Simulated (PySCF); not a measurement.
Gas-phase reaction: 3 CH₂CHF + 3 C₃H₇ (n-propyl) = 3 F + 5 C₃H₆ (cyclic)

Computed with PySCF and rigid-rotor harmonic-oscillator thermochemistry at 1 bar. † marks an energy on the PBE0/def2-TZVP geometry and frequencies; other levels use their own. MP2 and CCSD(T) freeze the core. Open shells (unrestricted): C₃H₇ (n-propyl) (multiplicity 2), F (multiplicity 2, electronic degeneracy 6); the rest are closed-shell singlets. Spin-orbit splitting is ignored; it lowers the true energy and changes the entropy of F. B3LYP is the form with VWN-RPA correlation. No R ln 2 is added for the mirror-image form of C₃H₇ (n-propyl). MP2 isn't extrapolated to the basis-set limit; its ΔH°(298 K) is 549.6 kJ in def2-SVP and 602.5 kJ in def2-TZVPP. CCSD(T) isn't extrapolated to the basis-set limit. The harmonic model lacks anharmonicity and excited electronic states, which grow with temperature; levels with a mode under 35 cm⁻¹ are left out. Internal rotation in C₃H₇ (n-propyl) is treated as a harmonic vibration of one conformer, which makes the entropy rough.

```json
[
 {"level": "B3LYP/def2-TZVP†", "ΔE electronic, kJ": "659", "ΔH°(298 K), kJ": "682", "ΔS°(298 K), J/K": "45", "ΔG°(1800 K), kJ": "626"},
 {"level": "CCSD(T)/def2-SVP†", "ΔE electronic, kJ": "537", "ΔH°(298 K), kJ": "559", "ΔS°(298 K), J/K": "45", "ΔG°(1800 K), kJ": "504"},
 {"level": "HF/def2-TZVP†", "ΔE electronic, kJ": "437", "ΔH°(298 K), kJ": "460", "ΔS°(298 K), J/K": "45", "ΔG°(1800 K), kJ": "404"},
 {"level": "MP2/def2-SVP†", "ΔE electronic, kJ": "527", "ΔH°(298 K), kJ": "550", "ΔS°(298 K), J/K": "45", "ΔG°(1800 K), kJ": "494"},
 {"level": "MP2/def2-TZVPP†", "ΔE electronic, kJ": "580", "ΔH°(298 K), kJ": "602", "ΔS°(298 K), J/K": "45", "ΔG°(1800 K), kJ": "547"},
 {"level": "PBE/def2-SVP", "ΔE electronic, kJ": "674", "ΔH°(298 K), kJ": "693", "ΔS°(298 K), J/K": "48", "ΔG°(1800 K), kJ": "627"},
 {"level": "PBE0/def2-QZVP†", "ΔE electronic, kJ": "575", "ΔH°(298 K), kJ": "597", "ΔS°(298 K), J/K": "45", "ΔG°(1800 K), kJ": "542"},
 {"level": "PBE0/def2-SVP†", "ΔE electronic, kJ": "567", "ΔH°(298 K), kJ": "589", "ΔS°(298 K), J/K": "45", "ΔG°(1800 K), kJ": "534"},
 {"level": "PBE0/def2-TZVP", "ΔE electronic, kJ": "572", "ΔH°(298 K), kJ": "594", "ΔS°(298 K), J/K": "45", "ΔG°(1800 K), kJ": "539"},
 {"level": "ωB97M-V/def2-TZVP†", "ΔE electronic, kJ": "593", "ΔH°(298 K), kJ": "616", "ΔS°(298 K), J/K": "45", "ΔG°(1800 K), kJ": "560"},
 {"level": "ωB97X-V/def2-TZVP†", "ΔE electronic, kJ": "568", "ΔH°(298 K), kJ": "591", "ΔS°(298 K), J/K": "45", "ΔG°(1800 K), kJ": "535"}
]
```
ΔH° is lowest at HF/def2-TZVP† and highest at PBE/def2-SVP. No reference value is set beside these.
